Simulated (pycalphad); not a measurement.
All values are pycalphad results on the COST 507 light-alloy database (1999) (1 atm), not direct measurements. The data set is of 1999 and partly superseded. Phase fractions are per mole of atoms. Diffusion is slow at the low end, where real alloys seldom reach equilibrium.

Give the equilibrium state of Ti-64.1Ta (wt.%) at 617 °C.

BCC_A2, fraction 0.717, with 74.3 Ta wt.%; HCP_A3, fraction 0.283, with 11.8 Ta wt.%.

Give the equilibrium state of Ti-64.1Ta (wt.%) at 1937 °C.

BCC_A2, fraction 0.693, with 68.0 Ta wt.%; LIQUID, fraction 0.307, with 53.5 Ta wt.%.

BCC_A2 is bcc; HCP_A3 is hcp.
